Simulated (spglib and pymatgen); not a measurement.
Space group P-3m1 (No. 164); a = b = 3.7205 Å, c = 7.1483 Å, α = β = 90.00°, γ = 120.00°

```json
[
 {"atom": "Nb", "site": "1a", "symmetry": "-3m.", "x": "0.0000", "y": "0.0000", "z": "0.0000"},
 {"atom": "Te", "site": "2d", "symmetry": "3m.", "x": "0.3333", "y": "0.6667", "z": "0.2544"}
]
```

### Question
List all atoms of the conventional cell.

### Answer
3 atoms, in fractional coordinates:

| atom | x | y | z |
|---|---|---|---|
| Nb | 0.0000 | 0.0000 | 0.0000 |
| Te | 0.3333 | 0.6667 | 0.2544 |
| Te | 0.6667 | 0.3333 | 0.7456 |

Coordinates from mp-1018150 of the Materials Project (computed, not measured). (spglib and pymatgen; tolerance 0.01 Å.)
